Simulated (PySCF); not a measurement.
Gas-phase reaction: 2 GaF + 4 CF3 → Ga2F6 + 4 CF2

Method: PySCF energies plus ideal-gas RRHO corrections (1 bar). † marks an energy on the PBE0/def2-TZVP geometry and frequencies. Open shells (unrestricted): CF3 (multiplicity 2); the rest are closed-shell singlets. Ga: all electrons, no relativistic terms. Ga2F6: computed as isolated molecules; such fragments, hydroxides, amides, oligomers or adducts are transient or little studied in the gas.

BLYP/def2-TZVP† gives ΔH°(298 K) = -259 kJ.

### Question
What do PBE0/def2-SVP†, LDA/def2-TZVP†, ωB97X-V/def2-TZVP† give?

### Answer
PBE0/def2-SVP†: -191 kJ; LDA/def2-TZVP†: -220 kJ; ωB97X-V/def2-TZVP†: -360 kJ. For scale, ΔH°(298 K) is -259 kJ at this level, -383 kJ at ωB97M-V/def2-TZVP†, and runs from -424 to -191 kJ over the 18 levels computed.
